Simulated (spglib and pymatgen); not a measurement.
An unreduced description of a crystal follows.

```xyz
6
Lattice="-0.5423 0.0000 6.0502 0.0000 3.5759 0.0000 -5.8075 3.5759 6.0502" Properties=species:S:1:pos:R:3 pbc="T T T"
Co    -4.1378     4.1309     9.2915
Co    -1.2341     2.3429     6.2664
Sb    -4.9425     4.1309     5.3708
Sb    -2.7908     4.1309     7.1620
Se    -5.4836     5.9189     8.4385
Se    -2.2497     2.3429     4.0942
```

Problem. Find the space group, the conventional cell and the occupied Wyckoff positions.

Solution. Monoclinic, point group 2/m, Pearson symbol mP6; the primitive cell holds 6 atoms. Sites, in one of the equivalent choices of origin:

Space group P2/m (No. 10); a = 5.2652 Å, b = 3.5759 Å, c = 6.0744 Å, α = γ = 90.00°, β = 95.12°

```csv
atom,site,symmetry,x,y,z
Co,1h,2/m,0.5000,0.5000,0.5000
Co,1a,2/m,0.0000,0.0000,0.0000
Sb,2n,m,0.7196,0.5000,0.1480
Se,2m,m,0.2299,0.0000,0.3590
```

Coordinates from mp-1226035 of the Materials Project (computed, not measured). By spglib and pymatgen, symprec 0.01 Å.
